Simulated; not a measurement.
# RbSnH3 (model cell, started as cubic perovskite with Sn in the octahedra): following an unstable mode, part 2 of 2

Aim: this structure of RbSnH3 (model cell, started as cubic perovskite with Sn in the octahedra) is to be tested for unstable modes, and one is followed downhill.

DFT LDA, scalar-relativistic, plane waves, PAW; PAW set soft_1.

So far, highest frequency on the path or at a solved wavevector (cm⁻¹): step 2 (the dispersion) 1094. Also lowest frequency on the path (cm⁻¹): step 2 -1390.

The structure was built from a prototype and need not be the compound's stable phase.

### Step 4. The mode frozen in, largest atomic shift 0.32 Å

The atoms are moved along the unstable eigenvector, the largest shift by 0.32 Å, with the cell fixed.

The input, input.yaml:

```yaml
crystal:
  lattice:
    - [-4.283483952, 0.0, 0.0]
    - [0.0, 0.0, -8.566967904]
    - [0.0, -8.566967904, -4.283483952]
  atoms:
    - { symbol: Rb, position: [0.0, 0.75, 0.5] }
    - { symbol: Rb, position: [0.0, 0.25, 0.5] }
    - { symbol: Rb, position: [0.0, 0.5, 0.0] }
    - { symbol: Rb, position: [0.0, 0.0, 0.0] }
    - { symbol: Sn, position: [0.5004074548, 0.625, 0.25] }
    - { symbol: Sn, position: [0.4995925452, 0.125, 0.25] }
    - { symbol: Sn, position: [0.4995925452, 0.375, 0.75] }
    - { symbol: Sn, position: [0.5004074548, 0.875, 0.75] }
    - { symbol: H, position: [0.5, 0.875, 0.25] }
    - { symbol: H, position: [0.5, 0.375, 0.25] }
    - { symbol: H, position: [0.5, 0.625, 0.75] }
    - { symbol: H, position: [0.5, 0.125, 0.75] }
    - { symbol: H, position: [0.5, 0.5, 0.5] }
    - { symbol: H, position: [0.5, 0.0, 0.5] }
    - { symbol: H, position: [0.4991120378, 0.25, 0.0] }
    - { symbol: H, position: [0.5008879622, 0.75, 0.0] }
    - { symbol: H, position: [-0.0747055443, 0.625, 0.25] }
    - { symbol: H, position: [0.0747055443, 0.125, 0.25] }
    - { symbol: H, position: [0.0747055443, 0.375, 0.75] }
    - { symbol: H, position: [-0.0747055443, 0.875, 0.75] }
kpoints:
  mp_grid: { grid: [8, 6, 6] }
hamiltonian:
  xc: lda
  pseudopotentials: { kind: paw, paw: { folder: soft_1 }, xc_functional: pbe }
scf:
  occupations: { method: methfessel_paxton, width: 0.2 }
output:
  forces: true
  stress: true
  eigenvalues: true
  write_density: true
  write_potential: true
  elf: true
  volumetric_format: npy
```

Started as:

```sh
> dft run input.yaml --threads 4 --pin off --max-ram 16384MiB --backend cpu --events-out ev --progress --plain --runs-dir out
```

Numbers of over 12 decimals in the logs are rounded to 6 here.

The program printed:

```text
[...]
Crystal: 20 atoms, lattice volume = 314.377 Å³
Basis set: ecut = 420 eV, 6113 PW (Γ)
Bands: 72, of which v1, the nominal top of the filled ones, is band 52 counted from 1 (51 counted from 0)
Symmetry: 8 space group operations
[...]
k-points: 65 of 288
[...]
k-point 0: bands = [... 48 lower, 6.0988, 6.1622, 7.1408, 7.3242, 7.3284, 7.3737, 7.5798, 8.2736, ... 16 higher]
  k-point 1: bands = [... 48 lower, 6.0465, 6.2864, 7.1552, 7.1644, 7.3180, 7.3466, 7.8051, 8.2151, ... 16 higher]
  k-point 2: bands = [... 48 lower, 6.0072, 6.5912, 7.0228, 7.1935, 7.2877, 7.3891, 7.8262, 8.0380, ... 16 higher]
  k-point 64: bands = [... 48 lower, 3.7505, 4.2150, 4.7825, 6.5843, 7.9037, 8.9886, 8.9960, 9.2926, ... 16 higher]
[key lines of the parts left out:]
SCF converged after 9 iterations
Free energy (F): -36388.888700 eV
Fermi energy:    7.175308 eV
P = ⅓ Tr σ = 0.8330 GPa (8.330 kbar)
```

Elapsed: 37 s, on 4 threads of Arm Neoverse V1, shared host; peak memory 1.4 GiB; 2.4 min of CPU time.

This step gave:

```
pressure                         : 0.8330 GPa
energy from the undistorted cell : -17.46 meV/atom
```

The energy, extrapolated to zero smearing, is -17.46 meV/atom against the undistorted cell.

The run ends at a pressure of 0.83 GPa, with forces up to 0.52 eV/Å.

### Step 5. Energy along the mode, all amplitudes (two of the runs are shown above)

An imaginary frequency means negative curvature, so the energy should fall and then rise again as anharmonic terms take over.

Numbers from this step:

- depth at the lowest point sampled: 17.46 meV/atom
- largest atomic shift at that point: 0.32 Å

Energy from the parent against largest atomic shift:

```csv
largest atomic shift (Å),energy from the parent (meV/atom)
0.000,0
0.040,-1.06
0.080,-3.72
0.140,-8.84
0.220,-15.0
0.320,-17.5
0.450,-0.418
0.600,76.0
```

Displacement at unit largest shift by atom:

```csv
atom,x (Å),y (Å),z (Å),size
Rb1,0.00,0.00,0.00,0.00
Rb2,0.00,0.00,0.00,0.00
Rb3,0.00,0.00,0.00,0.00
Rb4,0.00,0.00,0.00,0.00
Sn5,-0.01,0.00,0.00,0.01
Sn6,0.01,0.00,0.00,0.01
Sn7,0.01,0.00,0.00,0.01
Sn8,-0.01,0.00,0.00,0.01
H9,0.00,0.00,0.00,0.00
H10,0.00,0.00,0.00,0.00
H11,0.00,0.00,0.00,0.00
H12,0.00,0.00,0.00,0.00
H13,0.00,0.00,0.00,0.00
H14,0.00,0.00,0.00,0.00
H15,0.01,0.00,0.00,0.01
H16,-0.01,0.00,0.00,0.01
H17,1.00,0.00,0.00,1.00
H18,-1.00,0.00,0.00,1.00
H19,-1.00,0.00,0.00,1.00
H20,1.00,0.00,0.00,1.00
```

The lowest of the steps tried is at 0.32 Å, 17.5 meV/atom below the parent; the bottom of the well need not coincide with a step.

### Step 6. Relaxing from the distorted cell

Starting from the lowest point found, all atoms and the cell are let go, so that strain and other modes of the same symmetry can join in.

input.yaml: that of step 4 with these lines changed.

```diff
@@ -37,5 +37,6 @@
   eigenvalues: true
-  write_density: true
-  write_potential: true
-  elf: true
-  volumetric_format: npy
+relax:
+  adjacent_minimum: "off"
+  f_tol: 0.002
+  max_steps: 120
+  cell: { stress_tol: 0.03 }
```

The program printed:

```text
[...]
Crystal: 20 atoms, lattice volume = 314.377 Å³
Basis set: ecut = 420 eV, 6113 PW (Γ)
Bands: 72, of which v1, the nominal top of the filled ones, is band 52 counted from 1 (51 counted from 0)
Symmetry: 8 space group operations
[...]
k-points: 65 of 288
[...]
SCF iter   1: F=—  HF=-36392.109821 eV  |F-HF|=—  |Δ(HF+E_count)|=         —  Δρ=4.61e-2  dr2=7.82e0  ethr=3.10e-3  ⟨swp⟩=12.0  Hψ=26694  notcnv=0
[...]
SCF iter   9: F=-36388.888700 eV  HF=-36388.888700 eV  |F-HF|=1.98e-8  |Δ(HF+E_count)|=   4.01e-8  S|Δr|=    0.00e0  Δρ=2.09e-6  dr2=3.37e-8  ethr=9.62e-11  ⟨swp⟩=14.8  Hψ=27055  notcnv=0
SCF 1 converged in 9 iterations: F = -36388.888700 eV  dr2 = 3.37e-8
[...]
relax step   1: F+E_penalty+E_count = -36388.88869967 eV  Δ(F+E_penalty+E_count) = +0.000e0 eV  max|allowed force component| = 5.202e-1 eV/Å  Δτ_max = 0.0000 Å  P = +0.833 GPa  Ω = 314.377 Å³  (9 SCF iters, dr2 threshold 1.00e-7 eV, accepted)
Crystal: 20 atoms, lattice volume = 323.150 Å³
Basis set: ecut = 420 eV, 6333 PW (Γ)
[...]
SCF iter   8: F=-36389.219962 eV  HF=-36389.219962 eV  |F-HF|=3.38e-7  |Δ(HF+E_count)|=   3.82e-7  S|Δr|=    0.00e0  Δρ=8.07e-6  dr2=4.82e-7  ethr=1.92e-9  ⟨swp⟩=9.4  Hψ=20948  notcnv=0
SCF 2 converged in 8 iterations: F = -36389.219962 eV  dr2 = 4.82e-7
relax step   2: F+E_penalty+E_count = -36389.21996212 eV  Δ(F+E_penalty+E_count) = -3.313e-1 eV  max|allowed force component| = 3.325e-1 eV/Å  Δτ_max = 0.1947 Å  P = -0.314 GPa  Ω = 323.150 Å³  energy of the carried Pulay correction = -2.738e-3 eV  (8 SCF iters, dr2 threshold 2.00e-6 eV, accepted)
Crystal: 20 atoms, lattice volume = 329.289 Å³
Basis set: ecut = 420 eV, 6445 PW (Γ)
[...]
SCF iter   6: F=-36389.358055 eV  HF=-36389.358055 eV  |F-HF|=3.07e-8  |Δ(HF+E_count)|=   1.44e-6  S|Δr|=    0.00e0  Δρ=7.98e-6  dr2=2.39e-7  ethr=1.92e-9  ⟨swp⟩=9.6  Hψ=22143  notcnv=0
SCF 3 converged in 6 iterations: F = -36389.358055 eV  dr2 = 2.39e-7
relax step   3: F+E_penalty+E_count = -36389.35805472 eV  Δ(F+E_penalty+E_count) = -1.381e-1 eV  max|allowed force component| = 1.817e-1 eV/Å  Δτ_max = 0.1383 Å  P = -0.384 GPa  Ω = 329.289 Å³  energy of the carried Pulay correction = -4.609e-3 eV  (6 SCF iters, dr2 threshold 2.00e-6 eV, accepted)
[... from here on, the SCF cycles and remarks between the steps are left out ...]
relax step   4: F+E_penalty+E_count = -36389.37160475 eV  Δ(F+E_penalty+E_count) = -1.355e-2 eV  max|allowed force component| = 4.774e-2 eV/Å  Δτ_max = 0.0721 Å  P = -0.011 GPa  Ω = 328.136 Å³  energy of the carried Pulay correction = -4.260e-3 eV  (5 SCF iters, dr2 threshold 2.00e-6 eV, accepted)
relax step   5: F+E_penalty+E_count = -36389.37449491 eV  Δ(F+E_penalty+E_count) = -2.890e-3 eV  max|allowed force component| = 5.273e-2 eV/Å  Δτ_max = 0.0254 Å  P = +0.044 GPa  Ω = 327.666 Å³  energy of the carried Pulay correction = -4.118e-3 eV  (5 SCF iters, dr2 threshold 1.42e-7 eV, accepted)
relax step   6: F+E_penalty+E_count = -36389.37533780 eV  Δ(F+E_penalty+E_count) = -8.429e-4 eV  max|allowed force component| = 8.286e-3 eV/Å  Δτ_max = 0.0097 Å  P = -0.013 GPa  Ω = 327.758 Å³  energy of the carried Pulay correction = -4.146e-3 eV  (5 SCF iters, dr2 threshold 1.74e-7 eV, accepted)
relax step   7: F+E_penalty+E_count = -36389.37552334 eV  Δ(F+E_penalty+E_count) = -1.855e-4 eV  max|allowed force component| = 5.235e-3 eV/Å  Δτ_max = 0.0067 Å  P = -0.003 GPa  Ω = 327.757 Å³  energy of the carried Pulay correction = -4.145e-3 eV  (6 SCF iters, dr2 threshold 4.29e-9 eV, accepted)
relax step   8: F+E_penalty+E_count = -36389.37562243 eV  Δ(F+E_penalty+E_count) = -9.908e-5 eV  max|allowed force component| = 9.585e-4 eV/Å  Δτ_max = 0.0078 Å  P = +0.001 GPa  Ω = 327.686 Å³  energy of the carried Pulay correction = -4.124e-3 eV  (6 SCF iters, dr2 threshold 1.71e-9 eV, accepted)
relax step   9: F+E_penalty+E_count = -36389.37562166 eV  Δ(F+E_penalty+E_count) = +7.660e-7 eV  max|allowed force component| = 1.190e-4 eV/Å  Δτ_max = 0.0021 Å  P = -0.000 GPa  Ω = 327.701 Å³  energy of the carried Pulay correction = -4.128e-3 eV  (6 SCF iters, accepted)
relax step  10: F+E_penalty+E_count = -36389.38528388 eV  Δ(F+E_penalty+E_count) = -9.662e-3 eV  max|allowed force component| = 1.366e-3 eV/Å  Δτ_max = 0.0000 Å  P = +0.022 GPa  Ω = 327.701 Å³  stress off target by 6.96e-2 GPa  SCF on the basis re-selected at this cell (its energy is not comparable with the rows above)  (5 SCF iters)
relax step  11: F+E_penalty+E_count = -36389.38529251 eV  Δ(F+E_penalty+E_count) = -8.633e-6 eV  max|allowed force component| = 3.269e-3 eV/Å  Δτ_max = 0.0038 Å  P = +0.006 GPa  Ω = 328.057 Å³  energy of the carried Pulay correction = -1.047e-4 eV  (5 SCF iters, dr2 threshold 1.21e-8 eV, accepted)
relax step  12: F+E_penalty+E_count = -36389.38529417 eV  Δ(F+E_penalty+E_count) = -1.662e-6 eV  max|allowed force component| = 1.614e-4 eV/Å  Δτ_max = 0.0010 Å  P = +0.000 GPa  Ω = 328.074 Å³  energy of the carried Pulay correction = -1.097e-4 eV  (5 SCF iters, dr2 threshold 6.68e-10 eV, accepted)
[...]
SCF iter   5: F=-36389.385403 eV  HF=-36389.385403 eV  |F-HF|=6.55e-11  |Δ(HF+E_count)|=  4.37e-11  S|Δr|=    0.00e0  Δρ=1.67e-7  dr2=6.42e-11  ethr=1.00e-12  ⟨swp⟩=8.5  Hψ=19777  notcnv=0
SCF 13 converged in 5 iterations: F = -36389.385403 eV  dr2 = 6.42e-11
relax step  13: F+E_penalty+E_count = -36389.38540312 eV  Δ(F+E_penalty+E_count) = -1.089e-4 eV  max|allowed force component| = 1.665e-4 eV/Å  Δτ_max = 0.0000 Å  P = +0.000 GPa  Ω = 328.074 Å³  stress off target by 1.15e-3 GPa  SCF on the basis re-selected at this cell (its energy is not comparable with the rows above)  (5 SCF iters)
[...]
SCF converged after 5 iterations
[...]
Free energy (F): -36389.385403 eV
[...]
Internal energy: -36389.390446 eV  (E = F + TS)
E sigma→0 (E₀):  -36389.386664 eV
Entropy (-TS):   0.005043 eV (0.252 meV/atom)
Fermi energy:    6.860521 eV
[...]
--- Forces (eV/Å), atoms counted from 1 ---
  atom   1  Rb     0.00000000     0.00000000     0.00000000
  atom   2  Rb     0.00000000     0.00000000     0.00000000
  atom   3  Rb    -0.00000000     0.00000000     0.00000000
  atom   4  Rb    -0.00000000     0.00000000    -0.00000000
  atom   5  Sn     0.00002868     0.00007248    -0.00000000
  atom   6  Sn    -0.00002868     0.00007248     0.00000000
  atom   7  Sn    -0.00002868    -0.00007248     0.00000000
  atom   8  Sn     0.00002868    -0.00007248    -0.00000000
  atom   9  H     -0.00000000     0.00015249     0.00000000
  atom  10  H      0.00000000     0.00015249     0.00000000
  atom  11  H      0.00000000    -0.00015249     0.00000000
  atom  12  H     -0.00000000    -0.00015249     0.00000000
  atom  13  H     -0.00000000     0.00000000     0.00000000
  atom  14  H     -0.00000000     0.00000000     0.00000000
  atom  15  H     -0.00002591     0.00000000     0.00000000
  atom  16  H      0.00002591     0.00000000     0.00000000
  atom  17  H     -0.00016653     0.00008487     0.00000000
  atom  18  H      0.00016653     0.00008487     0.00000000
  atom  19  H      0.00016653    -0.00008487     0.00000000
  atom  20  H     -0.00016653    -0.00008487     0.00000000
  max |Σ_I F_I| component: 7.59e-19 eV/Å
--- Stress (GPa, compression-positive) ---
        0.001154       0.000000       0.000000
        0.000000       0.000000       0.000000
        0.000000       0.000000      -0.000132
  P = ⅓ Tr σ = 0.0003 GPa (0.003 kbar)
--- Band table (eV; the first three rows and the last of 65) ---
  k-point 0: bands = [... 48 lower, 4.5526, 4.6774, 6.1377, 6.1569, 7.1665, 7.1804, 7.2252, 8.0759, ... 16 higher]
  k-point 1: bands = [... 48 lower, 4.4811, 4.9341, 5.9744, 6.2442, 7.1830, 7.1900, 7.2271, 7.9705, ... 16 higher]
  k-point 2: bands = [... 48 lower, 4.4348, 5.5554, 5.8361, 6.2825, 7.1881, 7.2307, 7.3926, 7.7366, ... 16 higher]
  k-point 64: bands = [... 48 lower, 3.3352, 3.6954, 4.2462, 6.1300, 7.6148, 8.6058, 8.7256, 9.0544, ... 16 higher]
--- Relaxed structure (11 steps of the walk, 11 accepted, 2 SCFs on fresh bases) ---
  F+E_penalty+E_count = -36389.38540312 eV   max|allowed force component| = 1.665e-4 eV/Å   (the final SCF, on the basis selected at the relaxed cell)
  cell:  # Å, volume = 328.0736 Å³
    - [-4.706547, 0.0, 0.0]
    - [0.0, 0.0, -8.333871]
    - [0.0, -8.364158, -4.166935]
  atoms:
    - { symbol: Rb, position: [-6.131643756059379e-19, 0.75, 0.5] }
    - { symbol: Rb, position: [-6.131643756059377e-19, 0.25, 0.5] }
    - { symbol: Rb, position: [-6.131643756059377e-19, 0.5, 0] }
    - { symbol: Rb, position: [-6.131643756059377e-19, 0, 0] }
    - { symbol: Sn, position: [0.449359, 0.624579, 0.250842] }
    - { symbol: Sn, position: [0.550641, 0.124579, 0.250842] }
    - { symbol: Sn, position: [0.550641, 0.375421, 0.749158] }
    - { symbol: Sn, position: [0.449359, 0.875421, 0.749158] }
    - { symbol: H, position: [0.5, 0.874597, 0.250807] }
    - { symbol: H, position: [0.5, 0.374597, 0.250807] }
    - { symbol: H, position: [0.5, 0.625403, 0.749193] }
    - { symbol: H, position: [0.5, 0.125403, 0.749193] }
    - { symbol: H, position: [0.5, 0.500000, 0.5] }
    - { symbol: H, position: [0.5, 0.0, 0.5] }
    - { symbol: H, position: [0.526340, 0.25, 0] }
    - { symbol: H, position: [0.473660, 0.750000, 0] }
    - { symbol: H, position: [-0.165071, 0.625619, 0.248761] }
    - { symbol: H, position: [0.165071, 0.125619, 0.248761] }
    - { symbol: H, position: [0.165071, 0.374381, 0.751239] }
    - { symbol: H, position: [-0.165071, 0.874381, 0.751239] }
```

It took 5.5 min on 4 threads; peak memory 1.5 GiB.

Relaxation path:

```csv
step,energy less that of the first step (eV),largest force component (eV/Å),pressure (GPa),volume (Å³)
1,0.0000,0.5202,0.83,314.38
2,-0.3313,0.3325,-0.31,323.15
3,-0.4694,0.1817,-0.38,329.29
4,-0.4829,0.0477,-0.01,328.14
5,-0.4858,0.0527,0.04,327.67
6,-0.4866,0.0083,-0.01,327.76
7,-0.4868,0.0052,0.00,327.76
8,-0.4869,0.0010,0.00,327.69
9,-0.4869,0.0001,0.00,327.70
10*,-0.4966,0.0014,0.02,327.70
11,-0.4966,0.0033,0.01,328.06
12,-0.4966,0.0002,0.00,328.07
13*,-0.4967,0.0002,0.00,328.07
```

Relaxation steps marked * repeat the geometry before them on a plane-wave basis chosen anew for their cell, so energy and pressure can jump there.

The run keeps the 8 symmetry operations that it works with, so distortions that break them were not tested.

```csv
"conventional cell, symmetrised",before,after,change
a (Å),8.567,8.334,-2.7 %
b (Å),17.134,16.728,-2.4 %
c (Å),4.283,4.707,+9.9 %
volume (Å³/atom),15.72,16.40,+4.4 %
```

The atoms that moved most (Å, as changes of fractional coordinates times the final cell):

```csv
atom,dx,dy,dz,length
H18,-0.425,0.010,0.000,0.425
H17,0.425,0.010,0.000,0.425
H19,-0.425,-0.010,0.000,0.425
H20,0.425,-0.010,0.000,0.425
Sn6,-0.240,-0.007,0.000,0.240
Sn7,-0.240,0.007,0.000,0.240
Sn5,0.240,-0.007,0.000,0.240
Sn8,0.240,0.007,0.000,0.240
```

The relaxed structure:

```
Rb Sn H
1.0
    -4.70655    0.00000    0.00000
     0.00000    0.00000   -8.33387
     0.00000   -8.36416   -4.16694
Rb Sn H
4 4 12
Direct
  0.00000 0.75000 0.50000
  0.00000 0.25000 0.50000
  0.00000 0.50000 0.00000
  0.00000 0.00000 0.00000
  0.44936 0.62458 0.25084
  0.55064 0.12458 0.25084
  0.55064 0.37542 0.74916
  0.44936 0.87542 0.74916
  0.50000 0.87460 0.25081
  0.50000 0.37460 0.25081
  0.50000 0.62540 0.74919
  0.50000 0.12540 0.74919
  0.50000 0.50000 0.50000
  0.50000 0.00000 0.50000
  0.52634 0.25000 0.00000
  0.47366 0.75000 0.00000
  0.83493 0.62562 0.24876
  0.16507 0.12562 0.24876
  0.16507 0.37438 0.75124
  0.83493 0.87438 0.75124
```

This step gave:

- pressure: 3.41e-4 GPa
- volume per atom: 16.40 Å³

The distorted start has space group Cmme; the relaxation ends in Cmme.

### Step 7. The phases reached

The phases reached along the modes that were followed are set side by side.

Energies are those of the first relaxation, on the mesh of the frozen mode; space group, volume and gap are those of the last relaxation. Phases, by row:

```csv
mode frozen in,space group,energy from parent (meV/atom),volume (Å³/atom),gap on mesh (eV),lowest zone-centre optical mode (cm⁻¹),largest shift (Å)
parent,Pm-3m,0,15.72,0,–,–
"q = (0, -0.5, -0.5), 1390i cm⁻¹",P4/nmm,-43.66,16.39,0,-895.1,0.78
"q = (0, 0.25, -0.5), 1327i cm⁻¹",Cmme,-42.35,16.4,0,–,0.777
```

### Step 8. Summary of results

| Quantity | Value |
| --- | --- |
| unstable mode of the parent | q = (0, 0.25, -0.5), 1327i cm⁻¹ |
| depth at the lowest point sampled | 17.5 meV/atom |
| largest atomic shift at that point | 0.32 Å |
| space group reached (within 0.01 Å) | Cmme |
| energy gained over the parent (first relaxation, on the mesh of the frozen mode) | 42.4 meV/atom |
| volume per atom, phase reached | 16.4 Å³ |

What this shows: Along this mode the structure falls into Cmme, 42.4 meV/atom below the parent. At the parent's cell the well is 17.46 meV/atom deep on the steps tried, with its lowest point at a shift of 0.32 Å. Relaxing atoms and cell changes the gain by +24.89 meV/atom against the lowest step (energies at zero smearing). The modes of the phase reached were not computed on this path. Of the 2 patterns followed to their end from this parent, this one ends 1.31 meV/atom above the lowest, P4/nmm. Each path keeps the symmetry of its pattern, so a lower phase may lie along a pattern not tried. With no gap, or one that is small against the smearing, the frequencies hang on the k mesh and the smearing, most of all near Kohn anomalies. Spin-orbit coupling is left out, which can matter for the heavy elements here. The PAW files were made for PBE and serve the other functionals too. The starting cell was built on a prototype and not taken from a measurement, so the phase need not exist.

[Logs are printed without paths, hosts, clocks, repeated set-up lines and the standing remarks that a program may print on its own settings, such as how far it seeks lower states.]

[Hosts, paths, dates, database ids (printed as entryN), source tags and the programs' standing remarks are cut or masked in the printed files.]
